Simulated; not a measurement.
Input for the program: R-PBE/def2-TZVPPD on CHN (SMILES C#N) with ghost functions, monomers drawn apart or pushed together. Files ending in .json are basis or fitting sets from the Basis Set Exchange.

Input for the program:
```yaml
crystal:
  periodic: [false, false, false]
  atoms:
    - {symbol: C, position_ang: [0.67961374, 0.21391318, -0.39599654]}
    - {symbol: N, position_ang: [1.23491063, 0.01474633, 0.58633894]}
    - {symbol: H, position_ang: [0.16018253, 0.39957832, -1.30911524]}
basis:
  gaussian:
    orbitals: def2-TZVPPD.json
    ghost_atoms:
      - {symbol: As, position_ang: [-0.01412314, -0.06220179, 3.38254579]}
      - {symbol: H, position_ang: [1.20877400, 0.84013980, 3.47066395]}
      - {symbol: H, position_ang: [0.84140933, -1.31411870, 3.24765202]}
      - {symbol: H, position_ang: [-0.09379915, -0.20594326, 4.90224641]}
hamiltonian:
  xc: {name: PBE}
scf: {lower_state_search: off}
```

The log:

```
Functional definition: PBE
[...]
these checks for a lower state are left out or cut short: stability, starts, cluster_reference, orbital_swaps, neighbouring_geometries, increment
integrals: 0.09 GiB planned
967 factors; their error is unknown
mean field: 0.69 GiB planned
mean field evaluation 1: about -2535.4679 eV, gradient 4.7e1 eV
mean field evaluation 2: about -2519.8963 eV, gradient 9.0e1 eV
mean field evaluation 4: about -2540.0874 eV, gradient 3.9e0 eV
mean field evaluation 8: about -2540.1172 eV, gradient 5.0e-2 eV
mean field -2540.11720120 eV, -93.3475853906 hartree, gradient 2.1e-6 eV, S^2 0.000000; 0 other end points of the search recorded, 0 dependent functions left out
reference -2540.11723476 eV, -93.3475866242 hartree; 7, 7 occupied and 189, 189 virtual orbitals, 967 factors
Total energy: -2540.11723476 eV, -93.3475866242 hartree
Checks for a lower state left out: stability, starts, cluster_reference, orbital_swaps, neighbouring_geometries, increment
```

The calculation finished and met its thresholds.

Cost: about 2.4 core-seconds (a rough figure).
